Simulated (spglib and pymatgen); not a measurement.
SmI₃ structure problem

The cell below is in an arbitrary setting: basis, origin, orientation and order of atoms are not standard.

```cif
data_I6Sm2
_chemical_formula_sum 'I6 Sm2'
_space_group_name_H-M_alt 'P 1'
_space_group_IT_number 1
_cell_length_a 19.76493
_cell_length_b 11.16611
_cell_length_c 11.88648
_cell_angle_alpha 159.950
_cell_angle_beta 136.500
_cell_angle_gamma 32.068
loop_
_space_group_symop_operation_xyz
  'x, y, z'
loop_
_atom_site_label
_atom_site_type_symbol
_atom_site_fract_x
_atom_site_fract_y
_atom_site_fract_z
_atom_site_occupancy
I1 I 0.44621 0.53778 0.86142 1
I2 I 0.23420 0.88580 0.57343 1
I3 I 0.81019 0.80981 0.49744 1
I4 I 0.23420 0.24978 0.57343 1
I5 I 0.81019 0.44582 0.49744 1
I6 I 0.59819 0.15782 0.20944 1
Sm1 Sm 0.68887 0.43113 0.11877 1
Sm2 Sm 0.35553 0.26447 0.95210 1
```

Task: Reduce this cell to its standard setting and name the space group.

Result: Hexagonal, point group 6/mmm, Pearson symbol hP8; the primitive cell holds 8 atoms. Sites, in one of the equivalent choices of origin:

Space group P6₃/mmc (No. 194); a = b = 11.166 Å, c = 4.075 Å, α = β = 90.00°, γ = 120.00°

| atom | site | symmetry | x | y | z |
|---|---|---|---|---|---|
| Sm | 2d | -6m2 | 0.6667 | 0.3333 | 0.2500 |
| I | 6h | mm2 | 0.2120 | 0.4240 | 0.2500 |

Coordinates from mp-863028 of the Materials Project (computed, not measured). Analysis: spglib and pymatgen, 0.01 Å.
